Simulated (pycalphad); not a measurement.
Source of the numbers: pycalphad with the COST 507 light-alloy database (1999); pressure 1 atm. These are 1990s assessments: newer ones move some temperatures and phases. Phase fractions are per mole of atoms.

Question: Give the equilibrium state of Zn-2.7Cr (at.%) at 450 K.

Answer: hcp (Zn), fraction 0.514, with <0.01 Cr at.%; CRZN17, fraction 0.486, with 5.6 Cr at.%.

Question: Give the equilibrium state of Zn-2.7Cr (at.%) at 930 K.

Answer: liquid, fraction 0.987, with 1.4 Cr at.%; bcc, fraction 0.013, with >99.99 Cr at.%.

Database names, with the compositions (at.%) that they take in these runs: CRZN17: Zn 94 Cr 6.
